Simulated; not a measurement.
Starting geometry of a relaxation: Al(Me)2(NH3), ligands placed rigidly round Al1: trigonal pyramidal.

```xyz
13

Al     0.0172     0.0154     1.1770
C      1.7504     0.0154     0.0940
H      2.4017    -0.8259     0.3579
H      2.3399     0.9164     0.2875
H      1.6251    -0.0262    -0.9955
C     -0.8484     1.5147     0.0952
H     -1.8771     1.3118    -0.2259
H     -0.2871     1.7788    -0.8110
H     -0.8974     2.4354     0.6853
N     -0.9251    -1.6168    -0.0006
H     -1.5990    -1.1137    -0.5705
H     -1.4246    -2.3219     0.5302
H     -0.2757    -2.0834    -0.6236
```
Charge 0, spin multiplicity 2.

Level of theory: PBE0/def2-TZVP, unrestricted as run.

After 23 energy evaluations the energy has fallen by 9.99 kcal/mol and the intended bonds are there, in a shape that is pyramidal, angles summing to 315°. The end point (Cs): minimum.

Final geometry:
Distances (Å): Al1–C2 1.987, Al1–C6 1.987, Al1–N10 2.094, C2–H3 1.095, C2–H4 1.095, C2–H5 1.098, C6–H7 1.095, C6–H8 1.098, C6–H9 1.095, N10–H11 1.018, N10–H12 1.015, N10–H13 1.015; angles (°): C2–Al1–C6 116.9, C2–Al1–N10 99.1, C6–Al1–N10 99.1, Al1–C2–H3 113.3, Al1–C2–H4 110.7, Al1–C2–H5 111.7, H3–C2–H4 106.5, H3–C2–H5 107.7, H4–C2–H5 106.6, Al1–C6–H7 113.3, Al1–C6–H8 111.7, Al1–C6–H9 110.7, H7–C6–H8 107.7, H7–C6–H9 106.5, H8–C6–H9 106.6, Al1–N10–H11 111.5, Al1–N10–H12 110.9, Al1–N10–H13 110.8, H11–N10–H12 107.9, H11–N10–H13 107.9, H12–N10–H13 107.7.

At the end point <S²> = 0.75. Bonds are judged by distance (1.2 times the sum of covalent radii, 1.32 for bridging hydrogen, 1.5 where pieces are held stiffly; atoms across a flat four-ring of two O, N, S or halogen bridges, and doubly bridged s-block atoms, are not joined).
